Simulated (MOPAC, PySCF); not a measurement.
C$_{4}$H$_{8}$BN, SMILES `BC(=C)/C=C/N`, neutral singlet in the gas phase. 

Cartesian coordinates (Å):
SMILES: BC(=C)/C=C/N
```xyz
14

B     -1.5160    -1.2835     0.0482
C     -1.0145     0.1619     0.2395
C     -1.9796     1.0926     0.4231
C      0.3888     0.5425     0.2423
C      1.4107    -0.3077     0.0566
N      2.7359     0.0352    -0.0216
H     -2.6956    -1.4851     0.0545
H     -0.7841    -2.2203    -0.1031
H     -3.0262     0.8145     0.4232
H     -1.7501     2.1454     0.5770
H      0.6155     1.5978     0.3969
H      1.2139    -1.3628    -0.1011
H      2.9939     0.9500     0.3100
H      3.4075    -0.6805     0.1928
```
Charge 0, multiplicity 1.

All levels are single points at this geometry (PBE0-D4/def2-TZVP); Pople sets use spherical d functions. Orbital energies aren't observables, and empty levels follow the basis.

```
level                            HOMO (eV)  LUMO (eV)  gap (eV)  dipole (D)  vertical IE, Delta-SCF (eV)
-------------------------------  ---------  ---------  --------  ----------  ---------------------------
B3LYP-D3(BJ)/def2-TZVP in PySCF      -5.47      -1.85      3.62        2.74                         7.54
PBE0-D4/def2-TZVP in PySCF           -5.66      -1.66      4.00        2.73                         7.55
B3LYP/3-21G in PySCF                 -5.00      -1.49      3.50        2.96                            –
B3LYP/6-311+G** in PySCF             -5.51      -1.91      3.60        2.61                            –
B3LYP/6-31G* in PySCF                -5.09      -1.45      3.64        2.74                         7.27
BP86/6-31G* in PySCF                 -4.44      -2.30      2.15        3.04                            –
M06-2X/6-31G* in PySCF               -6.40      -0.41      5.98        2.48                            –
SVWN5/6-31G* in PySCF                -4.50      -2.46      2.04        3.11                         7.49
HF/6-31G* in PySCF                   -7.43       2.44      9.87        2.13                            –
HF/STO-3G in PySCF                   -5.66       5.63     11.29        1.77                            –
PM3 in MOPAC                         -8.10      -0.36      7.75        1.87                            –
PM6 in MOPAC                         -8.22      -0.45      7.77        2.19                            –
PM7 in MOPAC                         -8.27      -0.71      7.57        2.10                            –
```
